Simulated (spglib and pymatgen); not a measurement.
GdZnIn: hexagonal, a = 4.6930 Å, b = 4.6930 Å, c = 7.2086 Å, α = 90.00°, β = 90.00°, γ = 120.00°.

### Question
Give the spacings of the planes (012) and (311) and the angle between them.

### Answer
d(012) = 2.697 Å, d(311) = 1.114 Å, angle between normals 55.2°; both lie in the zone [-1 6 -3].

### Question
Compute d for (011) and (122) and their interplanar angle.

### Answer
d(011) = 3.540 Å, d(122) = 1.413 Å, angle between normals 18.2°; both lie in the zone [0 1 -1].

### Question
Compute d for (212) and (-2 3 3) and their interplanar angle.

### Answer
d(212) = 1.413 Å, d(-2 3 3) = 1.294 Å, angle between normals 71.2°; both lie in the zone [-3 -10 8].

Coordinates from mp-1018711 of the Materials Project (computed, not measured). Worked out with spglib and pymatgen to 0.01 Å.
